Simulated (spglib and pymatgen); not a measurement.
LiErSe2 in I4₁/amd

Space group I4₁/amd, origin choice 1 (No. 141); a = b = 5.6137 Å, c = 11.4673 Å, α = β = γ = 90.00°

```
atom  site  symmetry       x       y       z
----  ----  --------  ------  ------  ------
Li      4a      -4m2  0.0000  0.0000  0.0000
Er      4b      -4m2  0.0000  0.0000  0.5000
Se      8e      2mm.  0.0000  0.0000  0.2544
```

### Question
Decompose the zone-centre vibrations into irreducible representations and say which are IR or Raman active.

### Answer
Point group 4/mmm, 8 atoms in the primitive cell, 24 modes. Γ = A1g + 3B1g + 4Eg + 3A2u + B2u + 4Eu. Acoustic: A2u + Eu. IR active: 2A2u + 3Eu. Raman active: A1g + 3B1g + 4Eg. Silent: B2u. (Labels as in phonopy's character tables, standard setting.)

### Question
Which tensor components does the point group allow?

### Answer
| Property | Result |
|---|---|
| Point group | 4/mmm |
| Centre of inversion | yes |
| Chiral (Sohncke) group | no |
| Spontaneous polarisation | forbidden |
| Dielectric tensor | 2 independent; non-zero ε11, ε22, ε33 |
| Piezoelectric tensor | all zero |
| Elastic tensor | 6 independent; non-zero C11, C12, C13, C22, C23, C33, C44, C55, C66 |

(Cartesian frame: a along x, b in the xy plane; Voigt indices.)

Structure: Materials Project mp-35205, relaxed with DFT. (spglib and pymatgen; tolerance 0.01 Å.)
